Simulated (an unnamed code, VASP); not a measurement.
# Ti4N3O (random alloy of the rock-salt TiN-TiO line, x = 0.25) in two plane-wave programs, part 2 of 2

One calculation is typed for both programs; each brings its own data sets. How far apart do they land? Of the first pair: The structure shown is the start of the unnamed-code relaxation below; VASP solves that cell, so the two are compared at the walk's first step.

VASP 6.6.1 and the unnamed code.

So far: Starting point; the unnamed code: relaxation, PBE.

**3. VASP: single point, PBE, start cell, pair 1**

Level of this step: PBE, no spin polarisation; plane waves and PAW (Ti_sv, N, O) (VASP).

The same cell, functional, mesh and smearing now go to VASP, with its own data sets.

Lines of VASP's logs that name or quote its potential files are left out.

Contents of INCAR:

```
SYSTEM = Ti4N3O
PREC = Accurate
ENCUT = 520
EDIFF = 1E-06
NELM = 120
ISMEAR = -1
SIGMA = 0.1
LREAL = Auto
ALGO = Normal
GGA = PE
NBANDS = 320
LASPH = .TRUE.
LORBIT = 11
LWAVE = .FALSE.
LCHARG = .FALSE.
ISIF = 2
GGA_COMPAT = .FALSE.
KPAR = 8
```

Contents of POSCAR:

```
Ti4N3O
1.0
    8.5150000000      0.0000000000      0.0000000000
    0.0000000000      8.5150000000      0.0000000000
    0.0000000000      0.0000000000      8.5150000000
Ti N O
32 24 8
Direct
    0.0038167939      0.9985554903      0.9987551380
    0.0040986494      0.2482090429      0.2507457428
    0.2492425132      0.9990957134      0.2526600117
    0.2500998238      0.2513681738      0.9974045802
    0.0021256606      0.9983910746      0.4997064005
    0.9983793306      0.2490663535      0.7483852026
    0.2473752202      0.0005519671      0.7539048738
    0.2482442748      0.2539753376      0.5001174398
    0.0002818555      0.5014445097      0.0007046389
    0.9995067528      0.7513799178      0.2519671169
    0.2482325308      0.5029359953      0.2512037581
    0.2526600117      0.7535642983      0.0051321198
    0.0003758074      0.5020551967      0.5007398708
    0.0005402231      0.7517909571      0.7494773928
    0.2504756312      0.5002818555      0.7484204345
    0.2528244275      0.7504286553      0.4991192014
    0.4991896653      0.0001056958      0.9985437463
    0.5009512625      0.2513916618      0.2474339401
    0.7493716970      0.0000822079      0.2467645332
    0.7508162067      0.2469172049      0.9999060482
    0.4999412801      0.9981796829      0.5029947152
    0.5038167939      0.2507927187      0.7471755725
    0.7471051086      0.0012918379      0.7518614210
    0.7518849090      0.2501115678      0.4995654727
    0.5012448620      0.5003170875      0.0001761597
    0.4992718732      0.7442748092      0.2524368761
    0.7496770405      0.4997181445      0.2500411039
    0.7505813271      0.7493012331      0.0011626541
    0.5051556078      0.4955490311      0.4984850264
    0.5001056958      0.7494656489      0.7531297710
    0.7470111568      0.5007398708      0.7511802701
    0.7513211979      0.7505695831      0.5006576629
    0.2474809160      0.0020317087      0.9945860247
    0.2494069289      0.2534351145      0.2451556078
    0.9974163241      0.9996007046      0.2479389313
    0.0026893717      0.2521197886      0.0011743981
    0.2480093952      0.2484204345      0.7499706400
    0.0017381092      0.9995537287      0.7479154433
    0.9984967704      0.2504521433      0.5049324721
    0.2491720493      0.4973223723      0.9991779213
    0.9992953611      0.5011509102      0.2498179683
    0.9967234292      0.7466118614      0.9988256019
    0.0008925426      0.5002935995      0.7526482678
    0.7516382854      0.9989547857      0.0028772754
    0.7504051674      0.2517439812      0.2477627716
    0.5007398708      0.0019847328      0.2479741632
    0.4961949501      0.2526247798      0.0009630065
    0.7546212566      0.9956429830      0.5029007634
    0.7520258368      0.2495830887      0.7485848503
    0.4985437463      0.0012213740      0.7473047563
    0.4997651204      0.2520375807      0.5017615972
    0.7514503817      0.5005519671      0.0015971814
    0.7551379918      0.7510393423      0.2497592484
    0.4995889607      0.7523194363      0.0005049912
    0.5030416911      0.4997416324      0.7485496183
    0.4998355843      0.7527304756      0.5008690546
    0.2477980035      0.9993658250      0.5012448620
    0.2521902525      0.7506752789      0.2520845567
    0.2452495596      0.4992836171      0.5019377569
    0.2495243688      0.7504403993      0.7509571345
    0.9984967704      0.7509923664      0.5001761597
    0.4973576042      0.4987903699      0.2476570757
    0.7521197886      0.5059424545      0.4994245449
    0.7493247211      0.7516030534      0.7492542572
```

Contents of KPOINTS:

```
Automatic mesh
0
Gamma
2 2 2
0 0 0
```

PAW data sets: Ti_sv, N and O (PBE family, release 64).

Command:

```sh
> mpirun -np 8 vasp_std
```

Numbers of over 12 decimals in the logs are rounded to 6 here.

Log:

```text
[banner, memory and clock lines left out]
running    8 mpi-ranks, on    1 nodes
[...]
|                                                                             |
|           W    W    AA    RRRRR   N    N  II  N    N   GGGG   !!!           |
|           W    W   A  A   R    R  NN   N  II  NN   N  G    G  !!!           |
|           W    W  A    A  R    R  N N  N  II  N N  N  G       !!!           |
|           W WW W  AAAAAA  RRRRR   N  N N  II  N  N N  G  GGG   !            |
|           WW  WW  A    A  R   R   N   NN  II  N   NN  G    G                |
|           W    W  A    A  R    R  N    N  II  N    N   GGGG   !!!           |
|                                                                             |
|     For optimal performance we recommend to set                             |
|       NCORE = 2 up to number-of-cores-per-socket                            |
|     NCORE specifies how many cores store one orbital (NPAR=cpu/NCORE).      |
|     This setting can greatly improve the performance of VASP for DFT.       |
|     The default, NCORE=1 might be grossly inefficient on modern             |
|     multi-core architectures or massively parallel machines. Do your        |
|     Unfortunately you need to use the default for GW and RPA                |
|     calculations (for HF NCORE is supported but not extensively tested      |
|     yet).                                                                   |
|                                                                             |

 LDA part: xc-table for (Slater+PW92), standard interpolation
 POSCAR, INCAR and KPOINTS ok, starting setup
[...]
entering main loop
       N       E                     dE             d eps       ncg     rms          rms(c)
DAV:   1     0.972224695410E+04    0.97222E+04   -0.25454E+05  5120   0.220E+03
DAV:   2     0.145018183677E+04   -0.82721E+04   -0.80612E+04  5120   0.724E+02
DAV:   3    -0.505100057368E+03   -0.19553E+04   -0.18975E+04  6768   0.286E+02
DAV:   4    -0.744576219408E+03   -0.23948E+03   -0.23336E+03  7352   0.975E+01
[...]
DAV:  23    -0.611975156080E+03    0.27621E-05   -0.34048E-05  7144   0.260E-02    0.682E-03
DAV:  24    -0.611975157460E+03   -0.13802E-05   -0.69793E-06  5400   0.114E-02    0.551E-03
DAV:  25    -0.611975157729E+03   -0.26920E-06   -0.28818E-06  4048   0.864E-03
   1 F= -.61197516E+03 E0= -.61161633E+03  d E =-.717653E+00
```

OUTCAR, selected parts (step 3):

```text
  Total       -0.5107294     -0.4010822     -0.7321736     -0.2189047      0.2438813     -0.0260024
  in kB       -1.3254016     -1.0408546     -1.9000748     -0.5680829      0.6329002     -0.0674793
  external PRESSURE =      -1.4221103 kB  Pullay stress =       0.0000000 kB

 POSITION                                       TOTAL-FORCE (eV/Angst)
 -----------------------------------------------------------------------------------
      0.03250      8.50270      8.50440        -0.437858      0.019545      0.054745
      0.03490      2.11350      2.13510        -0.434753      0.145163      0.068947
      2.12230      8.50730      2.15140         0.145863      1.297077     -1.404039
      2.12960      2.14040      8.49290        -0.064001     -0.071051      0.131227
      0.01810      8.50130      4.25500        -1.233839      1.203419     -0.028058
      8.50120      2.12080      6.37250         0.082491      0.049957      0.284149
      2.10640      0.00470      6.41950         0.349909      0.990723      0.464124
      2.11380      2.16260      4.25850         0.027439     -0.368904     -0.059245
      0.00240      4.26980      0.00600         0.025150     -0.132174     -0.030228
      8.51080      6.39800      2.14550        -0.871350     -0.046236     -1.270137
      2.11370      4.28250      2.13900        -1.012177     -1.273039     -1.084692
      2.15140      6.41660      0.04370        -0.329250     -0.435045     -0.480580
      0.00320      4.27500      4.26380        -0.184445     -1.204180      0.032339
      0.00460      6.40150      6.38180        -0.045289     -0.178664      1.107573
[...]
-----------------------------------------------------------------------------------
    total drift:                               -0.073743     -0.038505      0.048199

  FREE ENERGIE OF THE ION-ELECTRON SYSTEM (eV)
  ---------------------------------------------------
  free  energy   TOTEN  =      -611.9751577293 eV

  energy  without entropy=     -611.2575044591  energy(sigma->0) =     -611.61633109

[... 1 further part left out ...]
```

The run ends at a pressure of -0.14 GPa, with forces up to 2.2 eV/Å.

**4. Differences**

Known differences besides the potentials themselves: the cutoff is 420 eV in the unnamed code and 520 eV in VASP (PREC = Accurate, projectors in real space). Total energies have different zeros and are not compared.

Forces on 8 of the 64 atoms, those with the largest forces and the largest differences (eV/Å; atoms numbered as in POSCAR):

```
atom         unnamed x, y, z            VASP x, y, z
 Ti3    0.150, 1.294, -1.401    0.146, 1.297, -1.404
 Ti5   -1.228, 1.201, -0.021   -1.234, 1.203, -0.028
Ti11  -0.995, -1.270, -1.086  -1.012, -1.273, -1.085
Ti15    0.077, -1.053, 1.295    0.084, -1.058, 1.319
Ti25   -0.088, 0.042, -1.142   -0.108, 0.040, -1.150
Ti26    1.381, 1.614, -0.287    1.394, 1.629, -0.284
Ti31    0.454, -1.093, 1.054    0.449, -1.088, 1.068
Ti32   -1.218, 1.206, -1.109   -1.243, 1.215, -1.119
```

The forces differ by 6.8 meV/Å r.m.s., which is 1.3 % of the r.m.s. force of 0.531 eV/Å (both taken over all components).

**5. The unnamed code: relaxation, PBE**

This run makes the geometry at which the two programs are then compared. The cell compared in this pair holds 620.05 Å³, against 617.38 Å³ for the pair before.

The structure compared here is the end of the unnamed-code relaxation.

This is the run of step 2 again, met here at its other cell.

**6. VASP: single point, PBE, relaxed cell, pair 2**

The same cell, functional, mesh and smearing now go to VASP, with its own data sets.

Edit INCAR of step 3 so:

```diff
@@ -2,3 +2,3 @@
 PREC = Accurate
-ENCUT = 520
+ENCUT = 600
 EDIFF = 1E-06
```

Contents of POSCAR:

```
Ti4N3O
1.0
    8.5249820000      0.0007020000      0.0047060000
    0.0007020000      8.5277480000     -0.0054820000
    0.0047060000     -0.0054820000      8.5289790000
Ti N O
32 24 8
Direct
    0.9982600000      0.0024600000      0.9987600000
    0.9989900000      0.2481200000      0.2477300000
    0.2471200000      0.0103200000      0.2377700000
    0.2532100000      0.2503000000      0.0017900000
    0.9915200000      0.0137900000      0.5011500000
    0.0003400000      0.2494200000      0.7527500000
    0.2482100000      0.0111700000      0.7617200000
    0.2523000000      0.2497200000      0.4987400000
    0.0002000000      0.4977000000      0.9979200000
    0.9925700000      0.7524400000      0.2358700000
    0.2378600000      0.4895000000      0.2401100000
    0.2522500000      0.7499100000      0.9999200000
    0.0000500000      0.4845000000      0.5024400000
    0.0001700000      0.7506200000      0.7653100000
    0.2473000000      0.4880700000      0.7601600000
    0.2683000000      0.7506800000      0.4995800000
    0.5016500000      0.9997200000      0.9967300000
    0.5002100000      0.2386700000      0.2510300000
    0.7530500000      0.0027700000      0.2468000000
    0.7468400000      0.2494400000      0.0032700000
    0.5097400000      0.0015900000      0.5041100000
    0.4998500000      0.2484400000      0.7497200000
    0.7520700000      0.0122400000      0.7530900000
    0.7479600000      0.2422500000      0.4973100000
    0.4998400000      0.5018700000      0.9878500000
    0.5078500000      0.7639300000      0.2483900000
    0.7620000000      0.4985300000      0.2396900000
    0.7474800000      0.7512200000      0.0081700000
    0.5005700000      0.5003900000      0.5148400000
    0.5004000000      0.7531800000      0.7500600000
    0.7531200000      0.4878100000      0.7612400000
    0.7371000000      0.7592300000      0.4899300000
    0.2497700000      0.0008800000      0.9999600000
    0.2501500000      0.2508100000      0.2497200000
    0.0020400000      0.9980400000      0.2523800000
    0.9992300000      0.2498900000      0.0002200000
    0.2499400000      0.2498100000      0.7509900000
    0.0013300000      0.9973400000      0.7475900000
    0.9989800000      0.2493500000      0.5003300000
    0.2503400000      0.4995400000      0.0008200000
    0.0005900000      0.5019200000      0.2515000000
    0.9990700000      0.7503400000      0.0003200000
    0.0005100000      0.5023700000      0.7478900000
    0.7500300000      0.0002100000      0.9989800000
    0.7490400000      0.2524000000      0.2507800000
    0.4979600000      0.0005900000      0.2511000000
    0.5003900000      0.2517200000      0.0016300000
    0.7511700000      0.9991900000      0.5006700000
    0.7501600000      0.2508300000      0.7506300000
    0.4990000000      0.9997500000      0.7492700000
    0.5003200000      0.2524300000      0.4994700000
    0.7495900000      0.5000200000      0.0004200000
    0.7499400000      0.7493400000      0.2507200000
    0.5001300000      0.7496800000      0.0009100000
    0.5003600000      0.5018500000      0.7506200000
    0.5026500000      0.7502500000      0.4973300000
    0.2490800000      0.9964300000      0.5000000000
    0.2506500000      0.7475800000      0.2534400000
    0.2499900000      0.5036200000      0.4985500000
    0.2485100000      0.7498100000      0.7462700000
    0.0027400000      0.7486500000      0.5001000000
    0.4972300000      0.5029000000      0.2531500000
    0.7507200000      0.5044800000      0.5008900000
    0.7521300000      0.7481400000      0.7456600000
```

KPOINTS is that of step 3.

Command:

```sh
> mpirun -np 8 vasp_std
```

Log:

```text
[banner, memory and clock lines left out]
running    8 mpi-ranks, on    1 nodes
[...]
[... a notice as in an earlier step ...]

 LDA part: xc-table for (Slater+PW92), standard interpolation
 POSCAR, INCAR and KPOINTS ok, starting setup
[...]
entering main loop
       N       E                     dE             d eps       ncg     rms          rms(c)
DAV:   1     0.102516369448E+05    0.10252E+05   -0.27775E+05  5120   0.242E+03
DAV:   2     0.158443119147E+04   -0.86672E+04   -0.84568E+04  5120   0.773E+02
DAV:   3    -0.470035788331E+03   -0.20545E+04   -0.19902E+04  6624   0.300E+02
DAV:   4    -0.744578314655E+03   -0.27454E+03   -0.26909E+03  7424   0.105E+02
[...]
DAV:  22    -0.614373739203E+03   -0.11840E-05   -0.44143E-05  7432   0.286E-02    0.144E-02
DAV:  23    -0.614373741129E+03   -0.19252E-05   -0.17844E-05  6656   0.190E-02    0.904E-03
DAV:  24    -0.614373741742E+03   -0.61381E-06   -0.59388E-06  4760   0.113E-02
   1 F= -.61437374E+03 E0= -.61401812E+03  d E =-.711247E+00
```

Hardware: 8 MPI ranks of AMD EPYC 7R43 (Zen 3), shared host.

From OUTCAR (step 6):

```text
  Total        1.3156976      1.3232628      1.2554672     -0.0180844      0.0229926      0.0043555
  in kB        3.3997117      3.4192600      3.2440789     -0.0467294      0.0594121      0.0112544
  external PRESSURE =       3.3543502 kB  Pullay stress =       0.0000000 kB

 POSITION                                       TOTAL-FORCE (eV/Angst)
 -----------------------------------------------------------------------------------
      8.51485      0.01620      8.52309         0.000747     -0.001155      0.001783
      8.51771      2.11525      2.11623        -0.001607     -0.000750      0.000633
      2.10782      0.08688      2.02904        -0.000561     -0.010794      0.006193
      2.15879      2.13466      0.01509         0.000540     -0.000329     -0.003511
      8.45506      0.11555      4.27889         0.004305     -0.009499      0.001182
      0.00662      2.12286      6.41882        -0.001507     -0.001087      0.001447
      2.11958      0.09125      6.49780         0.005703     -0.004060     -0.008002
      2.15338      2.12699      4.25356         0.007741     -0.001490      0.001744
      0.00675      4.23879      8.50851        -0.001014      0.001900     -0.002957
      8.46328      6.41602      2.01228         0.001303      0.001502      0.013696
      2.02923      4.17318      2.04633         0.009227      0.008495      0.005950
      2.15566      6.38974      8.52537         0.008178      0.002093     -0.001594
      0.00313      4.12894      4.28264        -0.000339      0.017210      0.007286
      0.00558      6.39690      6.52320        -0.000578     -0.004532     -0.014098
[...]
-----------------------------------------------------------------------------------
    total drift:                                0.001105      0.018248     -0.004955

  FREE ENERGIE OF THE ION-ELECTRON SYSTEM (eV)
  ---------------------------------------------------
  free  energy   TOTEN  =      -614.3737417423 eV

  energy  without entropy=     -613.6624945964  energy(sigma->0) =     -614.01811817

[... 3 further parts left out ...]
[key lines of the parts left out:]
E-fermi :  11.4189
```

The run ends at a pressure of 0.34 GPa, with forces up to 0.021 eV/Å.

**7. Side by side**

What differs besides the data sets and the points named for the pairs above, as far as they apply: the cutoff is 420 eV in the unnamed code and 600 eV in VASP (PREC = Accurate, projectors in real space). Total energies have different zeros and are not compared.

The two programs side by side:

```
      quantity  unnamed  VASP  difference
pressure (GPa)    0.02  0.34       -0.31
```

The largest component of a force difference here is 21 meV/Å.

**8. What came out**

```
r.m.s. force difference (single point, PBE, start cell, pair 1)  : 1.3 % of the r.m.s. force
difference in pressure (single point, PBE, relaxed cell, pair 2) : -0.31 GPa
```

**Reading.** The r.m.s. force difference is 1.3 % of the r.m.s. force (single point, PBE, start cell, pair 1), within the 3 % picked in this series as the mark of a large difference. Such differences can come from data sets, numerical settings and the points named under the comparisons, not from the functional's error against experiment.

[Lines on the potential files, build, host, timing and source positions are cut from VASP's logs without a mark.]

[Logs are printed without paths, hosts, clocks, repeated set-up lines and the standing remarks that a program may print on its own settings, such as how far it seeks lower states.]

[Hosts, paths, dates, database ids (printed as entryN), source tags and the programs' standing remarks are cut or masked in the printed files.]

[VASP runs that did not converge can be left out without a line of their own.]
